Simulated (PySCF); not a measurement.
Gas-phase reaction: 3 Ga(CH3)2Cl → 3 GaCl + 6 H2 + C6H6

Energies from PySCF, thermal terms from the rigid-rotor harmonic-oscillator model, ideal gas at 1 bar. † marks an energy on the PBE0/def2-TZVP geometry and frequencies; other levels use their own. 6-31G* has spherical d functions here. All species are closed-shell singlets. B3LYP is the form with VWN-RPA correlation. Ga: all electrons, no relativistic terms. Ga(CH3)2Cl: computed as isolated molecules; such fragments, hydroxides, amides, oligomers or adducts are transient or little studied in the gas.

PBE0/def2-SVP† gives ΔH°(298 K) = 499 kJ.

Question: What do r2SCAN/def2-TZVP†, ωB97M-V/def2-TZVP†, B3LYP/6-31G* give?

Answer: r2SCAN/def2-TZVP†: 470 kJ; ωB97M-V/def2-TZVP†: 442 kJ; B3LYP/6-31G*: 328 kJ. For scale, ΔH°(298 K) is 499 kJ at this level, 442 kJ at ωB97M-V/def2-TZVP†, and runs from 242 to 570 kJ over the 17 levels computed.
